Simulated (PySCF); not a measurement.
Gas-phase reaction: 4 C₂H₃ (vinyl) = 2 C₂H₂ (acetylene) + C₄H₈ (trans-2-butene)

Computed with PySCF (xtb for GFN2) and rigid-rotor harmonic-oscillator thermochemistry at 1 bar. Table values come from the NASA 1993 polynomials. † marks an energy on the PBE0/def2-TZVP geometry and frequencies; other levels use their own. 6-31G* has spherical d functions here. Open shells (unrestricted): C₂H₃ (vinyl) (multiplicity 2); the rest are closed-shell singlets. GFN2 has no spin-polarisation term. B3LYP is the form with VWN-RPA correlation. For this reaction the table lies outside the span of B3LYP, M06-2X, PBE0, r2SCAN, ωB97M-V, ωB97X-V in their largest bases here; which side is off was not settled. The harmonic model lacks anharmonicity and excited electronic states, which grow with temperature; levels with a mode under 35 cm⁻¹ are left out. Internal rotation in C₄H₈ (trans-2-butene) is treated as a harmonic vibration of one conformer, which makes the entropy rough. The table's entry may be an old estimate for C₂H₃ (vinyl), C₄H₈ (trans-2-butene) (not checked at source).

ΔH° and ΔS° at 298 K: table -754 kJ, -237 J/K; B3LYP/6-31G* -685 kJ, -239 J/K; GFN2-xTB -945 kJ, -237 J/K; M06-2X/def2-TZVP† -732 kJ, -242 J/K.

**Question.** With the heat capacities included, give log10 K at 500, 600, 1400, 2000, 2500 K for each.

**Answer.** 
| T (K) | table | B3LYP/6-31G* | GFN2-xTB | M06-2X/def2-TZVP† |
|---|---|---|---|---|
| 500 | 66.4 | 59.1 | 86.3 | 63.8 |
| 600 | 53.3 | 47.2 | 69.9 | 51.1 |
| 1400 | 16.0 | 13.4 | 23.0 | 14.9 |
| 2000 | 7.8 | 5.9 | 12.6 | 6.9 |
| 2500 | 4.0 | 2.5 | 7.8 | 3.2 |
Ten kJ in ΔG° is worth 1.04 decades in K at 500 K and 0.21 at 2500 K. Holding ΔH° and ΔS° at their 298 K values would give 3.3 (table), 1.8 (B3LYP/6-31G*), 7.4 (GFN2-xTB) at 2500 K.
